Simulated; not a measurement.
# Step by step: energy of one form of CoO over another

Consider the energy of one form of CoO over another. The value is E(A) − E(B), in meV per atom.

A: CoO (I-4m2), 4 atoms in the cell; this is a structure built by hand that this text hasn't matched to a measured one; metallic (partly filled levels) with PBE; spin state with PBE: moments up on 1 and down on 1 atoms, net moment 0.0 μB a cell.
```
CELL_PARAMETERS angstrom
      3.20467     0.00000     0.00000
      0.00000     3.20467     0.00000
      0.00000     0.00000     4.40527
ATOMIC_POSITIONS crystal
  Co 0.00000 0.00000 0.00000
  O  0.50000 0.00000 0.25000
  Co 0.50000 0.50000 0.50000
  O  0.00000 0.50000 0.75000
```
Directions of the spins, in the order of the atoms (0 for none): + 0 - 0.

B: CoO (R-3m), 4 atoms in the cell; metallic (partly filled levels) with PBE; spin state with PBE: moments up on 1 and down on 1 atoms, net moment 0.0 μB a cell.
```
CELL_PARAMETERS angstrom
     -1.41346     2.44819     0.00000
     -2.82693     0.00000     0.00000
     -1.41346     0.81606     5.33779
ATOMIC_POSITIONS crystal
  Co 0.00000 0.00000 0.00000
  O  0.75000 0.75000 0.75000
  Co 0.50000 0.50000 0.50000
  O  0.25000 0.25000 0.25000
```
Directions of the spins, in the order of the atoms (0 for none): + 0 - 0.

Method: PAW, neutral cells at 0 K with nuclei at rest, on structures from PBE. The program runs with its default PAW set. A dispersion term (D3(BJ), or D4 for r2SCAN) was computed beside these levels and is taken off wherever the name lacks it. Space groups of crystals are read within 0.01 Å. The d electrons get no Hubbard U. Spin states are those reached from the starting moments, not proven ground states. The spin orders are those of the cells' starts and needn't be alike or lowest, so part of the difference is magnetic.

Total energies of the cells in eV, at zero smearing width. They compare only within one column; the weights balance every element.

```csv
cell,atoms,weight,PBE
A: CoO (I-4m2),4,+1,-11385.03826
B: CoO (R-3m),4,−1,-11384.65416
```

PBE: (-11385.03826) − (-11384.65416) = -0.384 eV; dividing by 4 atoms gives -96 meV/atom.
